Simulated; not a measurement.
Input for the program: R-PBE0/def2-TZVPP on CH3GeNO (SMILES O=C=[N][GeH3]), a point of a torsion scan.

Input for the program:
```yaml
crystal:
  periodic: [false, false, false]
  atoms:
    - {symbol: O, position_ang: [3.03608073, -0.04357880, 0.09337698]}
    - {symbol: C, position_ang: [1.88094627, -0.03353104, 0.06040531]}
    - {symbol: N, position_ang: [0.69408237, -0.02720452, 0.02263491]}
    - {symbol: Ge, position_ang: [-1.08702442, 0.01121937, -0.00569454]}
    - {symbol: H, position_ang: [-1.48457222, 1.32514556, 0.58056126]}
    - {symbol: H, position_ang: [-1.53743677, -1.14696870, 0.82094009]}
    - {symbol: H, position_ang: [-1.47703156, -0.11990253, -1.44026051]}
basis:
  gaussian:
    orbitals: def2-TZVPP
hamiltonian:
  xc: {name: PBE0}
scf: {lower_state_search: off}
```

### Question
Give the final energy of this run.

### Answer
-2246.5200 hartree.
